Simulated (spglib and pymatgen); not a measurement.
Space group P6₃/mmc (No. 194); a = b = 5.799 Å, c = 14.253 Å, α = β = 90.00°, γ = 120.00°

```tsv
atom	site	symmetry	x	y	z
Ba	4f	3m.	0.3333	0.6667	0.0881
Ba	2b	-6m2	0.0000	0.0000	0.2500
Ru	4f	3m.	0.6667	0.3333	0.1606
Ru	2a	-3m.	0.0000	0.0000	0.0000
O	12k	.m.	0.3297	0.1648	0.0803
O	6h	mm2	0.5108	0.0216	0.2500
```

Problem. With the formal charges Ba +2, Ru +4, O -2, give the electrostatic site potentials and the Ewald energy per formula unit.

Solution. Ewald energy -173.25 eV per BaRuO3 (-16716 kJ/mol). Potentials: Ba (4f) -19.32 V, Ba (2b) -18.78 V, Ru (4f) -41.28 V, Ru (2a) -44.69 V, O (12k) 22.99 V, O (6h) 23.31 V (zero of potential: the cell average). This is the point-charge term alone, without repulsion, polarisation or covalency.

Coordinates from mp-3598 of the Materials Project (computed, not measured). (spglib and pymatgen; tolerance 0.01 Å.)
